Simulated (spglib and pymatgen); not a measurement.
Total pair distribution g(r) of the ideal crystal, all pairs weighted alike, broadened by a Gaussian of σ = 0.08 Å:

(r (Å), g(r)): (1.4, 0.00); (1.5, 0.15); (1.6, 1.60); (1.7, 3.65); (1.8, 1.75); (1.9, 0.18); (2.0, 0.00); (2.1, 0.00); (2.2, 0.00); (2.3, 0.00); (2.4, 0.00); (2.5, 0.00); (2.6, 0.13); (2.7, 1.11); (2.8, 2.03); (2.9, 0.81); (3.0, 0.54); (3.1, 1.94); (3.2, 2.23); (3.3, 1.26); (3.4, 1.34); (3.5, 1.41); (3.6, 1.50); (3.7, 0.72); (3.8, 0.33); (3.9, 0.68); (4.0, 1.10); (4.1, 1.03); (4.2, 0.88); (4.3, 0.77); (4.4, 0.83); (4.5, 0.99); (4.6, 1.39); (4.7, 1.45); (4.8, 0.71); (4.9, 0.50); (5.0, 0.53); (5.1, 0.76); (5.2, 1.02); (5.3, 0.95); (5.4, 1.37); (5.5, 1.49); (5.6, 1.60); (5.7, 1.33); (5.8, 0.65); (5.9, 0.99); (6.0, 1.29)

Problem. Pick the candidate that matches the pair distribution.
A. Li2TcO3, C2/c (No. 15), a = 5.1284 Å, b = 8.4324 Å, c = 9.9288 Å, α = γ = 90.00°, β = 99.83°
B. CaTcO3, Pnma (No. 62), a = 5.5945 Å, b = 7.7449 Å, c = 5.4202 Å, α = β = γ = 90.00°
C. Cs(TeO3)2, R-3m, hexagonal axes (No. 166), a = b = 7.3021 Å, c = 18.3459 Å, α = β = 90.00°, γ = 120.00°
D. CsTcO4, Pnma (No. 62), a = 5.6642 Å, b = 5.9748 Å, c = 14.2545 Å, α = β = γ = 90.00°

Solution. D, CsTcO4, Pnma (No. 62), a = 5.6642 Å, b = 5.9748 Å, c = 14.2545 Å, α = β = γ = 90.00°

Other candidates: Li2TcO3, DFT-relaxed, Materials Project mp-1210877; Cs(TeO3)2, DFT-relaxed, Materials Project mp-561786; CaTcO3, DFT-relaxed, Materials Project mp-1188853.

Structure: Materials Project mp-27250, relaxed with DFT. (spglib and pymatgen; tolerance 0.01 Å.)
